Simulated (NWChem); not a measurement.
|  | SMILES | formula | geometry optimised at |
|---|---|---|---|
| A | C=C/C=C/F | C4H5F | B3LYP/6-31G* (spherical d) |
| B | F[C@H]1C=CC1 | C4H5F | B3LYP/6-31G* (spherical d) |
| C | O1CO[SiH]1O | CH4O3Si | PBE0/def2-SVP |
| D | [SiH2](Cl)O[SiH2]F | Si2H4OClF | PBE0/def2-SVP |

Question: Rank by dipole moment, lowest first, as NWChem gives it at B3LYP/def2-TZVP. Flexible species stand in one conformer each, which need not be the lowest.

Answer: C (0.97 D), A (1.23 D), D (1.54 D), B (1.97 D)
